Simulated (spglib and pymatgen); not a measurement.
Space group Fd-3m, origin choice 1 (No. 227); a = 11.3991 Å, b = 11.3991 Å, c = 11.3991 Å, α = 90.00°, β = 90.00°, γ = 90.00°

| atom | site | symmetry | x | y | z |
|---|---|---|---|---|---|
| Nb | 48f | 2.mm | 0.0000 | 0.0000 | 0.3044 |
| Ni | 16c | .-3m | 0.1250 | 0.1250 | 0.1250 |
| Ni | 32e | .3m | 0.3302 | 0.3302 | 0.3302 |
| C | 16d | .-3m | 0.6250 | 0.6250 | 0.6250 |

### Question
Which lines does a powder of this crystal give with Mo Kα radiation (λ = 0.71073 Å)?

### Answer
Simulated powder pattern, Mo Kα, λ = 0.71073 Å (kinematic, ideal powder, no thermal factors, no anomalous dispersion; the 30 strongest lines at most, above 1 %, up to 2θ = 45°):

| 2θ (°) | I/Imax (%) | hkl |
|---|---|---|
| 14.33 | 4.8 | (400) |
| 15.62 | 15 | (331) |
| 17.57 | 39 | (422) |
| 18.64 | 100 | (511)+(333) |
| 20.31 | 34 | (440) |
| 21.56 | 8.5 | (442) |
| 23.87 | 5.6 | (622) |
| 25.73 | 6.4 | (551)+(711) |
| 27.71 | 6.7 | (731)+(553) |
| 29.57 | 9.9 | (733) |
| 30.68 | 42 | (822)+(660) |
| 31.33 | 10 | (555)+(751) |
| 31.54 | 1.6 | (662) |
| 33.00 | 4.4 | (753)+(911) |
| 33.20 | 3.0 | (842) |
| 36.14 | 19 | (933)+(771) |
| 37.07 | 6.0 | (10 2 0)+(862) |
| 37.63 | 6.5 | (773)+(951) |
| 37.81 | 4.4 | (10 2 2)+(666) |
| 40.45 | 1.5 | (11 1 1)+(775) |
| 41.81 | 3.2 | (971)+(955) |
| 41.98 | 1.5 | (10 4 4)+(882) |
| 42.64 | 5.4 | (10 6 0)+(866) |
| 43.94 | 7.5 | (884)+(12 0 0) |
| 44.42 | 6.1 | (11 5 1)+(777) |

The structure is the DFT-relaxed one (GGA, GGA+U or r2SCAN) of Materials Project entry mp-1194349. Worked out with spglib and pymatgen to 0.01 Å.
